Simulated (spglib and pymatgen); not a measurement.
Simulated powder pattern, Co Kα, λ = 1.79026 Å (kinematic, ideal powder, no thermal factors, no anomalous dispersion; the 14 strongest lines at most, above 1 %, up to 2θ = 90°):

```tsv
2θ (°)	I/Imax (%)
15.93	100
27.78	45
30.11	61
32.18	17
37.98	17
41.42	82
43.02	15
49.13	30
50.61	69
52.12	15
60.08	13
66.16	14
74.44	18
80.00	25
```

To which candidate does the pattern belong?
(A) GdTl, Pm-3m (No. 221), a = b = c = 3.8136 Å, α = β = γ = 90.00°
(B) GdCl3, P6₃/m (No. 176), a = b = 7.4583 Å, c = 4.0749 Å, α = β = 90.00°, γ = 120.00°
(C) CsCl, Pm-3m (No. 221), a = b = c = 4.1437 Å, α = β = γ = 90.00°
(D) GdDy, P-6m2 (No. 187), a = b = 3.6102 Å, c = 5.8919 Å, α = β = 90.00°, γ = 120.00°

B, GdCl3, P6₃/m (No. 176), a = b = 7.4583 Å, c = 4.0749 Å, α = β = 90.00°, γ = 120.00°

Other candidates: GdTl, DFT-relaxed, Materials Project mp-19966; CsCl, DFT-relaxed, Materials Project mp-22865; GdDy, DFT-relaxed, Materials Project mp-1224750.

The structure is the DFT-relaxed one (GGA, GGA+U or r2SCAN) of Materials Project entry mp-23265. Worked out with spglib and pymatgen to 0.01 Å.
